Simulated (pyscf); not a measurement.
H₃Si–I (SMILES [SiH3]I) + H₃Si–SH (SMILES [SiH3]S) → H₃Si–S–SiH₃ (SMILES [SiH3]S[SiH3]) + HI (SMILES I), a four-centre exchange (singlet surface; I–Si, H–S broken, S–Si, H–I formed). PySCF, gas phase, ωB97X-D3(BJ)/def2-SVP geometries. Energies in kcal/mol from the separated reactants.

Small-basis levels: PySCF, no dispersion term, spherical d functions. 

Q: Quick SVWN5/6-31G*+LANL2DZ single points give ΔE‡ = 15.7 kcal/mol and ΔE = +6.2 kcal/mol. What does ωB97M-D3(BJ)/def2-TZVP give, and how far is the quick result from it?

A: ωB97M-D3(BJ)/def2-TZVP gives ΔE‡ = 27.8 kcal/mol and ΔE = +4.5 kcal/mol. SVWN5/6-31G*+LANL2DZ lies 12.1 kcal/mol under it in the barrier and 1.7 kcal/mol over it in the reaction energy, so on this step it does not hold to within 3.0 kcal/mol. ωB97M-D3(BJ)/def2-TZVP has limits of its own. On the reactant side the descent ends in a complex (not fully relaxed), 4.1 kcal/mol under the separated species and 29.2 kcal/mol under the saddle at ωB97X-D3(BJ)/def2-TZVP. At ωB97X-D3(BJ)/def2-TZVP the barrier from the zero used here is 25.1 kcal/mol. This is the saddle that the search found; another between the same sides may lie lower. In the def2 sets elements past Kr carry core potentials, without spin-orbit coupling.
